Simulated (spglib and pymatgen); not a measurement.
# NiS2: one structure

NiS$_{2}$: monoclinic, a = 3.7609 Å, b = 5.3507 Å, c = 5.4460 Å, α = 90.00°, β = 120.58°, γ = 90.00°.

**Question.** Compute d for (-1 3 3) and (2 3 -2) and their interplanar angle.

**Answer.** d(-1 3 3) = 1.272 Å, d(2 3 -2) = 1.281 Å, angle between normals 78.8°; both lie in the zone [-15 4 -9].

**Question.** Give the spacings of the planes (-2 2 3) and (021) and the angle between them.

**Answer.** d(-2 2 3) = 1.376 Å, d(021) = 2.324 Å, angle between normals 48.0°; both lie in the zone [-2 1 -2].

**Question.** Compute d for (021) and (123) and their interplanar angle.

**Answer.** d(021) = 2.324 Å, d(123) = 1.087 Å, angle between normals 38.5°; both lie in the zone [4 1 -2].

Coordinates from mp-850131 of the Materials Project (computed, not measured). By spglib and pymatgen, symprec 0.01 Å.
